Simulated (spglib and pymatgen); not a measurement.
# CaMnF5 in C2/c

```cif
data_Ca4F20Mn4
_chemical_formula_sum 'Ca4 Mn4 F20'
_space_group_name_H-M_alt 'C2/c'
_space_group_IT_number 15
_space_group_name_Hall '-C 2yc'
_cell_length_a 8.98999
_cell_length_b 6.42862
_cell_length_c 7.78846
_cell_angle_alpha 90.000
_cell_angle_beta 115.839
_cell_angle_gamma 90.000
loop_
_space_group_symop_operation_xyz
  'x, y, z'
  '-x, -y, -z'
  '-x, y, -z+1/2'
  'x, -y, z+1/2'
  'x+1/2, y+1/2, z'
  '-x+1/2, -y+1/2, -z'
  '-x+1/2, y+1/2, -z+1/2'
  'x+1/2, -y+1/2, z+1/2'
loop_
_atom_site_label
_atom_site_type_symbol
_atom_site_symmetry_multiplicity
_atom_site_Wyckoff_symbol
_atom_site_fract_x
_atom_site_fract_y
_atom_site_fract_z
_atom_site_occupancy
Ca1 Ca 4 e 0.00000 0.45458 0.25000 1
Mn1 Mn 4 a 0.00000 0.00000 0.00000 1
F1 F 4 e 0.00000 0.09306 0.25000 1
F2 F 8 f 0.22433 0.01628 0.61606 1
F3 F 8 f 0.48950 0.20181 0.03148 1
```

**Question.** How many optical modes are there at Γ, of which symmetry, and which show in IR and Raman spectra?

**Answer.** Point group 2/m, 14 atoms in the primitive cell, 42 modes. Γ = 8Ag + 10Bg + 11Au + 13Bu. Acoustic: Au + 2Bu. IR active: 10Au + 11Bu. Raman active: 8Ag + 10Bg. Silent: none. (Labels as in phonopy's character tables, standard setting.)

**Question.** State what symmetry allows for the dielectric, piezoelectric and elastic tensors.

**Answer.** 
```
Property                                                                                                     Value
------------------------  ----------------------------------------------------------------------------------------
Point group                                                                                                    2/m
Centre of inversion                                                                                            yes
Chiral (Sohncke) group                                                                                          no
Spontaneous polarisation                                                                                 forbidden
Dielectric tensor                                                       4 independent; non-zero ε11, ε22, ε33, ε13
Piezoelectric tensor                                                                                      all zero
Elastic tensor            13 independent; non-zero C11, C12, C13, C15, C22, C23, C25, C33, C35, C44, C46, C55, C66
```

(Cartesian frame: b along y, a along x; Voigt indices.)

Coordinates from mp-557426 of the Materials Project (computed, not measured). Worked out with spglib and pymatgen to 0.01 Å.
